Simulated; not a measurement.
Unnamed-code run on Y3Tc (P1, 4 atoms in the cell): self-consistent single point.

Method of the run: revPBE-D3BJ-ATM, default PAW files made with PBE (plane waves; the unnamed code).

```
Y3Tc
1.0
   -2.36675     2.36675     5.27181
    2.36675    -2.36675     5.27181
    2.36675     2.36675    -5.27181
Y Tc
3 1
Direct
  0.49714   0.49536   0.99498
  0.75095   0.25122   0.49874
  0.25424   0.75421   0.50884
  0.99767   0.99920   0.99743
```

Reference input (self-consistent single point, DFT, PBE, plane waves, default PAW files): kpoints.mp_grid.grid = 5 5 7; kpoints.mp_grid.shift = 0.5 0.5 0.5; hamiltonian.xc = pbe; hamiltonian.pseudopotentials = {kind: paw} (the program's default PAW files); scf.occupations.method = gaussian; scf.occupations.width = 0.05 eV. This run's input differs from it in these lines:

Input for the unnamed code:
```diff
@@ -15,3 +15,4 @@
 hamiltonian:
-  xc: pbe
+  xc: revpbe
+  dispersion: d3bjatm
   pseudopotentials:
```

The program printed (abridged):

```
SCF iter   1: F=—  HF=-16965.650362 eV  |F-HF|=—  |Δ(HF+E_count)|=         —  Δρ=8.36e-2  dr2=2.15e1  ethr=3.10e-3  ⟨swp⟩=4.5  Hψ=8825  notcnv=0
all-band conjugate gradients solve this SCF's bands
preconditioner: auto → Kerker (q_TF=auto, 2.348 Å⁻¹)
SCF iter   2: F=—  HF=-16964.505655 eV  |F-HF|=—  |Δ(HF+E_count)|=    1.14e0  Δρ=1.88e-2  dr2=5.66e-1  ethr=3.10e-3  ⟨swp⟩=2.6  Hψ=4243  notcnv=0  defer=13
   [... lines left out ...]
SCF 1 converged in 9 iterations: F = -16964.455818 eV  dr2 = 7.75e-9
Free energy (F): -16964.455818 eV
Internal energy: -16964.448470 eV  (E = F + TS)
E sigma→0 (E₀):  -16964.452144 eV
Entropy (-TS):   -0.007348 eV (-1.837 meV/atom)
Fermi energy:    10.344274 eV
--- Forces (eV/Å), atoms counted from 1 ---
  atom   1  Y      0.03878497     0.03067397     0.11280582
  atom   2  Y      0.07686440     0.07698043    -0.02191205
  atom   3  Y     -0.13266654    -0.11916833    -0.01544191
  atom   4  Tc     0.01701805     0.01151475    -0.07544982
--- Stress (GPa, compression-positive) ---
       -9.749911      -0.060894       0.124094
       -0.060893      -9.442658      -0.169585
        0.124094      -0.169585     -10.264145
  P = ⅓ Tr σ = -9.8189 GPa (-98.189 kbar)
  The stress holds the Pulay correction. Without it, at fixed plane waves, as pw.x and ABINIT print it: P = -9.8208 GPa
```

The run converged in 9 iterations. Against the reference run the pressure goes from -7.75 to -9.82 GPa and the largest force moves little (0.176 to 0.179 eV/Å).

The starting cell was generated: these elements placed on a structure prototype, without a prior relaxation; it need not be a known phase or ordering of this composition. Its atoms were displaced at random. Spin polarisation is off. With a pressure of about -10 GPa the cell is away from its equilibrium volume at this level. The unnamed code's pressure includes its estimate of the finite-basis (Pulay) stress.

Cost on one core of a shared machine: roughly 30 s.
